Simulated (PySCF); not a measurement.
Gas-phase reaction: Ge2O2 + 2 H = GeH2 + GeO2

Computed with PySCF (xtb for GFN2) and rigid-rotor harmonic-oscillator thermochemistry at 1 bar. † marks an energy on the PBE0/def2-TZVP geometry and frequencies; other levels use their own. MP2 and CCSD(T) freeze the core. 6-31G* has spherical d functions here. Open shells (unrestricted): H (multiplicity 2); the rest are closed-shell singlets. GFN2 has no spin-polarisation term. B3LYP is the form with VWN-RPA correlation. Ge: all electrons, no relativistic terms. Ge2O2, GeH2, GeO2: computed as isolated molecules; such fragments, hydroxides, amides, oligomers or adducts are transient or little studied in the gas. MP2 isn't extrapolated to the basis-set limit; its ΔH°(298 K) is 18.5 kJ in def2-SVP and 19.1 kJ in def2-TZVPP. CCSD(T) isn't extrapolated to the basis-set limit; its ΔH°(298 K) is 1.6 kJ in def2-SVP and 1.9 kJ in def2-TZVPP. The harmonic model lacks anharmonicity and excited electronic states, which grow with temperature; levels with a mode under 35 cm⁻¹ are left out. Warning, large T1 diagnostic: GeO2 (CCSD(T)/def2-TZVPP†).

```tsv
level	ΔE electronic, kJ	ΔH°(298 K), kJ	ΔS°(298 K), J/K	ΔG°(800 K), kJ
B3LYP/6-31G*	-9	11	-62	67
B3LYP/def2-TZVP†	-26	-6	-62	51
BLYP/def2-TZVP†	-51	-30	-62	26
CCSD(T)/def2-TZVPP†	-19	2	-62	58
GFN2-xTB	-153	-134	-68	-72
MP2/def2-SVP†	-2	19	-62	75
PBE/def2-SVP	-12	8	-65	66
PBE/def2-TZVP†	-25	-5	-62	52
PBE0/def2-QZVP†	4	25	-62	81
r2SCAN/def2-TZVP†	-12	8	-62	65
LDA/def2-TZVP†	-26	-6	-62	50
```
ΔH° is lowest at GFN2-xTB and highest at PBE0/def2-QZVP†. No reference value is set beside these.
